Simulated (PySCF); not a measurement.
Gas-phase reaction: 2 In(CH3)3 = 2 InH + C3H4 (allene) + 3 CH4

Computed with PySCF and rigid-rotor harmonic-oscillator thermochemistry at 1 bar. † marks an energy on the PBE0/def2-TZVP geometry and frequencies; other levels use their own. MP2 and CCSD(T) freeze the core. All species are closed-shell singlets. In: scalar-relativistic def2 core potential, no spin-orbit coupling. Methyl groups turn as free rotors in In(CH3)3. InH: computed as isolated molecules; such fragments, hydroxides, amides, oligomers or adducts are transient or little studied in the gas. MP2 isn't extrapolated to the basis-set limit; its ΔH°(298 K) is 229.4 kJ in def2-SVP and 279.1 kJ in def2-TZVPP. CCSD(T) isn't extrapolated to the basis-set limit. The harmonic model lacks anharmonicity and excited electronic states, which grow with temperature; levels with a mode under 35 cm⁻¹ are left out. Soft modes under 120 cm⁻¹ make the harmonic entropy rough for In(CH3)3.

```tsv
level	ΔE electronic, kJ	ΔH°(298 K), kJ	ΔS°(298 K), J/K	ΔG°(600 K), kJ
BLYP/def2-TZVP†	96	72	474	-211
CCSD(T)/def2-SVP†	186	163	474	-120
HF/def2-TZVP†	115	92	474	-191
MP2/def2-SVP†	253	229	474	-53
PBE/def2-TZVP†	209	186	474	-97
PBE0/def2-TZVP	242	219	474	-64
LDA/def2-TZVP†	334	311	474	28
```
ΔH° is lowest at BLYP/def2-TZVP† and highest at LDA/def2-TZVP†. No reference value is set beside these.
